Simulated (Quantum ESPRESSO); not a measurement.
**Input and output of a self-consistent single point for PbTe (P1, 2 atoms in the cell) (Quantum ESPRESSO)**

Computed with PBE, PSlibrary PAW (PBE) pseudopotentials (plane waves; Quantum ESPRESSO).

Input:

```fortran
&control
 calculation = 'scf'
 prefix = 'run'
 outdir = './out'
 pseudo_dir = './'
 verbosity = 'high'
 tprnfor = .true.
 tstress = .true.
/
&system
 ibrav = 0
 nat = 2
 ntyp = 2
 ecutwfc = 55
 ecutrho = 330
 occupations = 'smearing'
 smearing = 'gaussian'
 degauss = 0.00147
/
&electrons
 conv_thr = 1.0d-9
 mixing_beta = 0.3
/
ATOMIC_SPECIES
Te   127.6000  Te.pbe-n-kjpaw_psl.1.0.0.UPF
Pb   207.2000  Pb.pbe-dn-kjpaw_psl.1.0.0.UPF
ATOMIC_POSITIONS crystal
Te    0.49497600    0.50200500    0.50221600
Pb    0.00502400   -0.00200500   -0.00221600
K_POINTS automatic
5 5 5  0 0 0
CELL_PARAMETERS angstrom
   0.00000000     3.23000000     3.23000000
   3.23000000     0.00000000     3.23000000
   3.23000000     3.23000000     0.00000000
```

Log, with long lists cut:

```
     file Te.pbe-n-kjpaw_psl.1.0.0.UPF: wavefunction(s)  5S 5P renormalized
     file Pb.pbe-dn-kjpaw_psl.1.0.0.UPF: wavefunction(s)  6S 6P 5D renormalized
     G-vector sticks info
     --------------------
     sticks:   dense  smooth     PW     G-vecs:    dense   smooth      PW
     Sum        1675    1135    337                45863    25101    3943

     bravais-lattice index     =            0
     lattice parameter (alat)  =       8.6321  a.u.
     unit-cell volume          =     454.8144 (a.u.)^3
     number of atoms/cell      =            2
     number of atomic types    =            2
     number of electrons       =        20.00
     number of Kohn-Sham states=           14
     kinetic-energy cutoff     =      55.0000  Ry
     charge density cutoff     =     330.0000  Ry
     scf convergence threshold =      1.0E-09
     mixing beta               =       0.3000
     number of iterations used =            8  plain     mixing
     Exchange-correlation= SLA  PW   PBX  PBC
                           (   1   4   3   4   0   0   0)

     crystal axes: (cart. coord. in units of alat)
               a(1) = (   0.000000   0.707107   0.707107 )
               a(2) = (   0.707107   0.000000   0.707107 )
               a(3) = (   0.707107   0.707107   0.000000 )

     reciprocal axes: (cart. coord. in units 2 pi/alat)
               b(1) = ( -0.707107  0.707107  0.707107 )
               b(2) = (  0.707107 -0.707107  0.707107 )
               b(3) = (  0.707107  0.707107 -0.707107 )

     ./Te.pbe-n-kjpaw_psl.1.0.0.UPF
     Pseudo is Projector augmented-wave + core cor, Zval =  6.0
     Shape of augmentation charge: PSQ
     Using radial grid of 1245 points,  6 beta functions with:
     Q(r) pseudized with 0 coefficients

     ./Pb.pbe-dn-kjpaw_psl.1.0.0.UPF
     Pseudo is Projector augmented-wave + core cor, Zval = 14.0
     Shape of augmentation charge: PSQ
     Using radial grid of 1281 points,  6 beta functions with:
     Q(r) pseudized with 0 coefficients

     atomic species   valence    mass     pseudopotential
     Te                6.00   127.60000     Te( 1.00)
     Pb               14.00   207.20000     Pb( 1.00)

     No symmetry found

   Cartesian axes

     site n.     atom                  positions (alat units)
         1        Te     tau(   1) = (   0.7100915   0.7051212   0.7049720  )
         2        Pb     tau(   2) = (  -0.0029847   0.0019856   0.0021348  )

   Crystallographic axes

     site n.     atom                  positions (cryst. coord.)
         1        Te     tau(   1) = (  0.4949760  0.5020050  0.5022160  )
         2        Pb     tau(   2) = (  0.0050240 -0.0020050 -0.0022160  )

     number of k points=    63  Gaussian smearing, width (Ry)=  0.0015
                       cart. coord. in units 2pi/alat
        k(    1) = (   0.0000000   0.0000000   0.0000000), wk =   0.0160000
        k(    2) = (   0.1414214   0.1414214  -0.1414214), wk =   0.0320000
        k(    3) = (   0.2828427   0.2828427  -0.2828427), wk =   0.0320000
   [... 60 lines left out ...]

     Dense  grid:    45863 G-vectors     FFT dimensions: (  50,  50,  50)

     Smooth grid:    25101 G-vectors     FFT dimensions: (  45,  45,  45)

     Initial potential from superposition of free atoms

     starting charge      19.9975, renormalised to      20.0000

     Self-consistent Calculation

     iteration #  1     ecut=    55.00 Ry     beta= 0.30
     Davidson diagonalization with overlap

---- Real-time Memory Report at c_bands before calling an iterative solver
           194 MiB given to the printing process from OS
            75 MiB allocation reported by mallinfo(arena+hblkhd)
------------------
     ethr =  1.00E-02,  avg # of iterations =  4.4

     Threshold (ethr) on eigenvalues was too large:
     Diagonalizing with lowered threshold

     Davidson diagonalization with overlap

---- Real-time Memory Report at c_bands before calling an iterative solver
           239 MiB given to the printing process from OS
            86 MiB allocation reported by mallinfo(arena+hblkhd)
------------------
     ethr =  1.79E-04,  avg # of iterations =  4.0

     total energy              =   -1233.21113545 Ry
     estimated scf accuracy    <       0.03506000 Ry

     iteration #  2     ecut=    55.00 Ry     beta= 0.30
     Davidson diagonalization with overlap

---- Real-time Memory Report at c_bands before calling an iterative solver
           244 MiB given to the printing process from OS
            91 MiB allocation reported by mallinfo(arena+hblkhd)
------------------
     ethr =  1.75E-04,  avg # of iterations =  1.7

     total energy              =   -1233.21341166 Ry
     estimated scf accuracy    <       0.00481159 Ry

     iteration #  3     ecut=    55.00 Ry     beta= 0.30
     Davidson diagonalization with overlap

---- Real-time Memory Report at c_bands before calling an iterative solver
           245 MiB given to the printing process from OS
            92 MiB allocation reported by mallinfo(arena+hblkhd)
------------------
     ethr =  2.41E-05,  avg # of iterations =  3.0

     total energy              =   -1233.21427082 Ry
     estimated scf accuracy    <       0.00070829 Ry

   [... 5 blocks of this kind left out ...]

     iteration #  9     ecut=    55.00 Ry     beta= 0.30
     Davidson diagonalization with overlap

---- Real-time Memory Report at c_bands before calling an iterative solver
           250 MiB given to the printing process from OS
            97 MiB allocation reported by mallinfo(arena+hblkhd)
------------------
     ethr =  1.65E-10,  avg # of iterations =  2.0

     total energy              =   -1233.21435203 Ry
     estimated scf accuracy    <          2.1E-09 Ry

     iteration # 10     ecut=    55.00 Ry     beta= 0.30
     Davidson diagonalization with overlap

---- Real-time Memory Report at c_bands before calling an iterative solver
           251 MiB given to the printing process from OS
            97 MiB allocation reported by mallinfo(arena+hblkhd)
------------------
     ethr =  1.06E-11,  avg # of iterations =  3.1

     End of self-consistent calculation

          k = 0.0000 0.0000 0.0000 (  3119 PWs)   bands (ev):

    -9.3017  -9.3017  -9.2928  -9.2927  -9.2927  -4.6026   1.8293   6.0824
     6.0836   6.0864  11.5276  11.5344  11.5378  13.2463

     occupation numbers
     1.0000   1.0000   1.0000   1.0000   1.0000   1.0000   1.0000   1.0000
     1.0000   1.0000   0.0000   0.0000   0.0000   0.0000

          k = 0.1414 0.1414-0.1414 (  3122 PWs)   bands (ev):

    -9.3063  -9.3063  -9.2919  -9.2873  -9.2872  -4.2644   0.8355   6.1829
     6.1861   6.5923  10.0187  10.2988  10.3008  13.2061

     occupation numbers
     1.0000   1.0000   1.0000   1.0000   1.0000   1.0000   1.0000   1.0000
     1.0000   1.0000   0.0000   0.0000   0.0000   0.0000

   [... 61 blocks of this kind left out ...]

     the Fermi energy is     8.1113 ev

!    total energy              =   -1233.21435204 Ry
     estimated scf accuracy    <          6.7E-10 Ry
     smearing contrib. (-TS)   =      -0.00000000 Ry
     internal energy E=F+TS    =   -1233.21435204 Ry

     The total energy is F=E-TS. E is the sum of the following terms:
     one-electron contribution =     -42.26291029 Ry
     hartree contribution      =      35.79673752 Ry
     xc contribution           =     -49.17181999 Ry
     ewald contribution        =    -102.12580643 Ry
     one-center paw contrib.   =   -1075.45055286 Ry
      -> PAW hartree energy AE =     106.34480412 Ry
      -> PAW hartree energy PS =    -106.60869530 Ry
      -> PAW xc energy AE      =   -1123.11400444 Ry
      -> PAW xc energy PS      =      47.92734276 Ry
      -> total E_H with PAW    =      35.53284634 Ry
      -> total E_XC with PAW   =   -1124.35848167 Ry

     convergence has been achieved in  10 iterations

     Forces acting on atoms (cartesian axes, Ry/au):

     atom    1 type  1   force =    -0.00039782    0.00026100    0.00028150
     atom    2 type  2   force =     0.00039782   -0.00026100   -0.00028150

     Total force =     0.000782     Total SCF correction =     0.000028

          total   stress  (Ry/bohr**3)                   (kbar)     P=       16.52
   0.00011297  -0.00000023  -0.00000025           16.62       -0.03       -0.04
  -0.00000023   0.00011186   0.00000017           -0.03       16.46        0.02
  -0.00000025   0.00000017   0.00011200           -0.04        0.02       16.48

   JOB DONE.
```

The run converged in 10 iterations.

The starting cell has typed, rounded lattice constants, without a prior relaxation at this level. Its atoms were displaced at random from the sites of space group no. 225.

Cost on one core of a shared machine: roughly 3 min.
